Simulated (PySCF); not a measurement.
Gas-phase reaction: 5 C3H4 (propyne) ⇌ C3H8 + 2 C6H6

Method: PySCF energies plus ideal-gas RRHO corrections (1 bar). Table values come from the NASA 1993 polynomials. † marks an energy on the PBE0/def2-TZVP geometry and frequencies; other levels use their own. 6-31G* has spherical d functions here. All species are closed-shell singlets.

PBE0/def2-SVP† gives ΔH°(298 K) = -1033.5 kJ.

Question: What does HF/6-31G* give, and where does the table lie?

Answer: HF/6-31G*: -870.5 kJ. Table: -861.5 kJ.
